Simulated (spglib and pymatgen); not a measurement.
```cif
data_As8O28Ti4
_chemical_formula_sum 'Ti4 As8 O28'
_space_group_name_H-M_alt 'P21/c'
_space_group_IT_number 14
_space_group_name_Hall '-P 2ybc'
_cell_length_a 5.12273
_cell_length_b 12.94066
_cell_length_c 9.61083
_cell_angle_alpha 90.000
_cell_angle_beta 120.968
_cell_angle_gamma 90.000
loop_
_space_group_symop_operation_xyz
  'x, y, z'
  '-x, -y, -z'
  '-x, y+1/2, -z+1/2'
  'x, -y+1/2, z+1/2'
loop_
_atom_site_label
_atom_site_type_symbol
_atom_site_symmetry_multiplicity
_atom_site_Wyckoff_symbol
_atom_site_fract_x
_atom_site_fract_y
_atom_site_fract_z
_atom_site_occupancy
Ti1 Ti 4 e 0.64120 0.34550 0.34590 1
As1 As 4 e 0.23360 0.18820 0.43890 1
As2 As 4 e 0.12420 0.51450 0.31050 1
O1 O 4 e 0.18760 0.06050 0.36910 1
O2 O 4 e 0.36100 0.46480 0.25640 1
O3 O 4 e 0.09200 0.72320 0.07270 1
O4 O 4 e 0.31430 0.25770 0.31850 1
O5 O 4 e 0.53780 0.31990 0.12630 1
O6 O 4 e 0.71890 0.11510 0.06230 1
O7 O 4 e 0.01140 0.92570 0.11630 1
```

With the formal charges Ti +4, As +5, O -2, give the electrostatic site potentials and the Ewald energy per formula unit.

Ewald energy -557.76 eV per TiAs2O7 (-53816 kJ/mol). Potentials: Ti (4e) -44.94 V, As (4e at 0.234, 0.188, 0.439) -54.42 V, As (4e at 0.124, 0.514, 0.310) -52.66 V, O (4e at 0.188, 0.060, 0.369) 30.63 V, O (4e at 0.361, 0.465, 0.256) 28.28 V, O (4e at 0.092, 0.723, 0.073) 27.41 V, O (4e at 0.314, 0.258, 0.318) 27.88 V, O (4e at 0.538, 0.320, 0.126) 26.93 V, O (4e at 0.719, 0.115, 0.062) 29.61 V, O (4e at 0.011, 0.926, 0.116) 29.46 V (zero of potential: the cell average). This is the point-charge term alone, without repulsion, polarisation or covalency.

Structure: Materials Project mp-17196, relaxed with DFT. By spglib and pymatgen, symprec 0.01 Å.
